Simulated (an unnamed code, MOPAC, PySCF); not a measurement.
Isomers of GeH4Se2: 1 is [SeH][GeH2][SeH], 2 is [GeH3][Se][SeH]; one conformer of each (the lowest of an xTB search), B3LYP-D3(BJ)/def2-TZVP minima.
Isomer 1 (charge 0, multiplicity 1):
```xyz
7

Se     1.794     0.220     1.005
Ge    -0.123    -0.694    -0.056
Se    -1.582     0.972    -0.910
H      2.192     0.969    -0.197
H     -0.797    -1.541     1.034
H      0.253    -1.540    -1.283
H     -1.737     1.614     0.405
```
Isomer 2 (charge 0, multiplicity 1):
| atom | x (Å) | y (Å) | z (Å) |
|---|---|---|---|
| Ge | -1.0808 | -0.2945 | -0.2651 |
| Se | 0.9490 | 0.4502 | -1.2743 |
| Se | 1.9910 | 1.2386 | 0.6980 |
| H | -1.9567 | -0.8257 | -1.4139 |
| H | -0.7626 | -1.4117 | 0.7400 |
| H | -1.7578 | 0.8872 | 0.4430 |
| H | 2.6179 | -0.0441 | 1.0723 |

No zero-point or thermal terms.

Rows in 6-31G* carry no dispersion term and start afresh at each structure (6-31G* with six Cartesian d functions); the Pople sets are all-electron and without relativity. MP2/6-31G* freezes PySCF's default core, which leaves 3d correlated. The state that PM7 reach isn't checked; PM7 holds dispersion and hydrogen-bond terms.

Run with the unnamed code (Gaussian basis) for Hartree–Fock, density functionals and correlated methods; MOPAC for PM7 (differences of heats of formation); PySCF for 6-31G* rows. Each number belongs to the level named beside it.

What is the computed electronic energy of isomer 2 less that of isomer 1 (CAM-B3LYP/def2-TZVPP)?

56 kJ/mol

Estimate the electronic energy of isomer 2 less that of isomer 1 that PM7 returns for this input.

71 kJ/mol

What is the computed electronic energy of isomer 2 less that of isomer 1 (MP2/6-31G*)?

60 kJ/mol

The unnamed code is an electronic-structure program.
